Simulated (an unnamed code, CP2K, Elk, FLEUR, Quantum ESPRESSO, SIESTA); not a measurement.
Code comparison for LaIn (Cm, 2 atoms in the cell)

Self-consistent single point, at a second geometry (lattice scaled by 0.98). First geometry:

```xyz
2
Lattice="3.9541 0.0000 0.0000 0.0000 3.9541 0.0000 0.0000 0.0000 3.9541" Properties=species:S:1:pos:R:3 pbc="T T T"
La     1.9881     1.9661     1.9952
In    -0.0111     0.0109    -0.0182
```

Shared settings, as the unnamed code writes them: kpoints.mp_grid.grid = 6 6 6; scf.occupations.method = fermi_dirac; scf.occupations.width = 0.1 eV. Potentials and cutoffs stand in the table.

```tsv
code	model	ΔF from the first geometry (meV/atom)	pressure (GPa)	largest force (eV/Å)	cutoff
unnamed code	PBEsol, default PAW files made with PBE	-7.6	0.92	0.123	default
Elk	PBEsol, all-electron FP-LAPW, Elk's shipped species files, APW+lo basis with extra local orbitals	-8.1	–	–	rgkmax 8
CP2K	PBEsol, GPW, DZVP-MOLOPT-SR-GTH basis, GTH-PBE potentials (GTH_POTENTIALS)	0.0	1.71	0.135	grid 500 Ry
SIESTA	GGA PBEsol, numerical atomic orbitals DZP, PseudoDojo PBEsol standard norm-conserving potentials (rewritten from UPF to PSML)	-0.8	1.57	0.130	grid 400 Ry
FLEUR	PBEsol, all-electron FLAPW (FLEUR), scalar-relativistic valence	-6.5	–	0.126	Kmax 3.8 1/bohr
Quantum ESPRESSO	PBEsol, GBRV 1.5 ultrasoft (PBESOL) pseudopotentials	-7.1	0.48	0.123	40 Ry
```

For Quantum ESPRESSO (by 0.5 GPa) the energy change implies a higher mean pressure, against the two pressures, than for the other programs: a sign of finite-basis (Pulay) stress.

A dash marks a value that a program does not give, or that is left out as unsure.

The spread over the programs that give each value: ΔF from the first geometry within 8.1 meV/atom; pressure within 1.23 GPa; largest force within 0.012 eV/Å.

CP2K and SIESTA use small atom-centred bases, whose incompleteness enters pressures, forces and empty levels differently from a plane-wave cutoff. Elk and FLEUR treat all electrons, but the usual bases taken here (sphere radii, linearisation, local orbitals, empty states) were not tested for convergence, so the values are no reference for the others. The unnamed code's pressure is given at a fixed set of plane waves, as the other plane-wave codes print theirs. In the pressure, CP2K (by 1.01) lies more than 1 GPa from the median of the plane-wave programs.

The starting cell comes from a database of computed structures (which also holds hypothetical and non-ambient phases and stackings), without a prior relaxation at this level. Its atoms were displaced at random from the sites of space group no. 221. For this run, on top of that: lattice scaled by 0.98.

Keys are those of the unnamed code.
